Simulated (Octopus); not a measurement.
SMILES: c1nc[nH]n1
```xyz
8

C     -1.0488     0.0000     0.6241
N      0.0027     0.0000     1.4767
C      1.0437    -0.0001     0.6709
N      0.6193     0.0000    -0.6079
N     -0.7225     0.0000    -0.6578
H     -2.0844     0.0001     0.9569
H      2.0905     0.0000     0.9705
H      1.1579     0.0000    -1.4705
```
The geometry was relaxed with LDA in Octopus (forces under 0.06 eV/Å on a finer grid). It is a stationary point with the symmetry of its GFN2-xTB start, without a frequency check.

All numbers are Octopus results at the level LDA ground state, with LDA ΔSCF and adiabatic-LDA response where listed (grid spacing 0.16 Å, spheres of 4.5 Å around the atoms; PseudoDojo 0.4 LDA potentials), not measurements.

* **valence electrons**: 26
* **occupied Kohn-Sham levels**: -27.47, -22.59, -20.83, -16.25, -15.71, -14.35, -11.94, -11.84, -10.56, -7.98, -7.87, -7.07, -6.70 eV
* **dipole moment**: 2.87 D
* **mean static polarisability**: 6.60 Å³
* **vertical singlet-triplet gap by ΔSCF**: 5.15 eV

Grid check at LDA level: a grid finer by a fifth moves the highest occupied level by 0.001 eV, a box wider by 1.5 Å moves the highest occupied level by 0.004 eV.
